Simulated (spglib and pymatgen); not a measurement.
# HoSi₃Ir: one structure

A powder of HoSi₃Ir is tetragonal.

Simulated powder pattern, Cu Kα, λ = 1.54184 Å (kinematic, ideal powder, no thermal factors, no anomalous dispersion; the 18 strongest lines at most, above 1 %, up to 2θ = 90°):

| 2θ (°) | I/Imax (%) |
|---|---|
| 18.15 | 22 |
| 23.24 | 48 |
| 30.40 | 62 |
| 34.98 | 100 |
| 35.63 | 43 |
| 43.52 | 43 |
| 47.52 | 8.3 |
| 48.43 | 11 |
| 49.92 | 13 |
| 51.66 | 19 |
| 57.01 | 50 |
| 63.25 | 14 |
| 65.49 | 17 |
| 69.79 | 15 |
| 71.78 | 11 |
| 73.90 | 8.1 |
| 74.36 | 12 |
| 74.75 | 10 |

Q: What lattice and cell parameters give these lines?

A: Centring I, a = b = 4.159 Å, c = 9.776 Å, α = β = γ = 90.00°. Lines: 18.15° (002), 23.24° (101), 30.40° (110), 34.98° (103), 35.63° (112), 43.52° (200), 47.52° (202), 48.43° (114), 49.92° (211), 51.66° (105), 57.01° (213), 63.25° (220), 65.49° (116), 69.79° (215), 71.78° (310), 73.90° (206), 74.36° (303), 74.75° (312). The structure behind the pattern has space group I4mm (No. 107); the lines alone need not fix it.

Coordinates from mp-1069461 of the Materials Project (computed, not measured). (spglib and pymatgen; tolerance 0.01 Å.)
